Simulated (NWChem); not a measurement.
Species: C3H3NOSi; SMILES N#CC1=CO[SiH2]1

```xyz
9

N      0.1346    -3.0065     0.0000
C      0.0157    -1.8503     0.0000
C     -0.0875    -0.4492     0.0000
C     -1.1781     0.3694     0.0000
O     -0.8078     1.6679     0.0000
Si     0.8658     1.1424     0.0000
H     -2.2512     0.1412     0.0000
H      1.5747     1.5740    -1.2303
H      1.5747     1.5740     1.2303
```
Atoms are numbered in this order, from 1.

Program: NWChem. All runs use the structure optimised with PBE0/def2-SVP.

Question: Among these, which level gives the highest value of “orbital gap (eV)”?
A) BLYP/def2-TZVP
B) LDA (Slater exchange, VWN5)/def2-TZVP
C) PBE/def2-TZVP
D) PBE0/def2-TZVP

Answer: D, PBE0/def2-TZVP. Values: LDA (Slater exchange, VWN5)/def2-TZVP 3.91; BLYP/def2-TZVP 3.91; PBE/def2-TZVP 3.94; PBE0/def2-TZVP 6.01
